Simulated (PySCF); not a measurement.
Gas-phase reaction: 4 C₃H₆ (cyclic) + 3 H₂O → 3 C₄H₁₀ (isobutane) + 3 O

Computed with PySCF and rigid-rotor harmonic-oscillator thermochemistry at 1 bar. The comparison is the NASA 1993 polynomial table, which mixes measured and estimated data. † marks an energy on the PBE0/def2-TZVP geometry and frequencies; other levels use their own. MP2 and CCSD(T) freeze the core. 6-31G* has spherical d functions here. Open shells (unrestricted): O (multiplicity 3, electronic degeneracy 9); the rest are closed-shell singlets. Spin-orbit splitting is ignored; it lowers the true energy and changes the entropy of O. B3LYP is the form with VWN-RPA correlation. MP2 isn't extrapolated to the basis-set limit; its ΔH°(298 K) is 751.3 kJ in def2-SVP and 903.1 kJ in def2-TZVPP. CCSD(T) isn't extrapolated to the basis-set limit. The harmonic model lacks anharmonicity and excited electronic states, which grow with temperature; levels with a mode under 35 cm⁻¹ are left out. Internal rotation in C₄H₁₀ (isobutane) is treated as a harmonic vibration of one conformer, which makes the entropy rough.

ΔH° and ΔS° at 298 K: table 855 kJ, -147 J/K; B3LYP/6-31G* 663 kJ, -152 J/K; BLYP/def2-TZVP† 886 kJ, -150 J/K; CCSD(T)/def2-SVP† 647 kJ, -150 J/K; MP2/def2-SVP† 751 kJ, -150 J/K; r2SCAN/def2-TZVP† 822 kJ, -150 J/K.

Problem. With the heat capacities included, give log10 K at 500, 600, 800, 1200, 1600 K for each.

Solution. 
```
T (K)  table  B3LYP/6-31G*  BLYP/def2-TZVP†  CCSD(T)/def2-SVP†  MP2/def2-SVP†  r2SCAN/def2-TZVP†
-----  -----  ------------  ---------------  -----------------  -------------  -----------------
500    -96.8         -77.1           -100.3              -75.2          -86.2              -93.6
600    -81.8         -65.5            -84.7              -63.9          -73.0              -79.2
800    -62.9         -50.8            -65.2              -49.6          -56.4              -61.1
1200   -43.8         -35.9            -45.5              -35.0          -39.6              -42.7
1600   -34.1         -28.3            -35.3              -27.5          -30.9              -33.2
```
Ten kJ in ΔG° is worth 1.04 decades in K at 500 K and 0.33 at 1600 K. Holding ΔH° and ΔS° at their 298 K values would give -35.6 (table), -29.6 (B3LYP/6-31G*), -36.7 (BLYP/def2-TZVP†) at 1600 K.
